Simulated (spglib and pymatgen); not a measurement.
```
Na2Cd(GeS3)2
1.0
    3.72252    -6.43867     0.00000
    3.72252     6.43867     0.00000
   -1.84770     0.00000    11.59872
Na Cd Ge S
4 2 4 12
Direct
  0.76560   0.16700   0.88030
  0.16700   0.76560   0.38030
  0.55750   0.58030   0.01350
  0.58030   0.55750   0.51350
  0.15250   0.65030   0.72070
  0.65030   0.15250   0.22070
  0.18680   0.23580   0.24620
  0.23580   0.18680   0.74620
  0.88920   0.16480   0.49860
  0.16480   0.88920   0.99860
  0.03140   0.40400   0.19270
  0.40400   0.03140   0.69270
  0.61030   0.92390   0.38190
  0.92390   0.61030   0.88190
  0.89010   0.02330   0.66350
  0.02330   0.89010   0.16350
  0.47580   0.91760   0.02630
  0.91760   0.47580   0.52630
  0.41620   0.52540   0.73750
  0.52540   0.41620   0.23750
  0.17990   0.18030   0.43530
  0.18030   0.17990   0.93530
```

Give the reciprocal lattice vectors (with 2π) and the volume of the Brillouin zone.

rows in 1/Å:
```
 0.8439  -0.4879   0.1344
 0.8439   0.4879   0.1344
 0.0000   0.0000   0.5417
```

Zone volume 0.4461 Å⁻³.

How many irreducible k-points remain of a Γ-centred 7×7×4 mesh, with time reversal?

60 of 196.

Coordinates from mp-1190146 of the Materials Project (computed, not measured). Worked out with spglib and pymatgen to 0.01 Å.
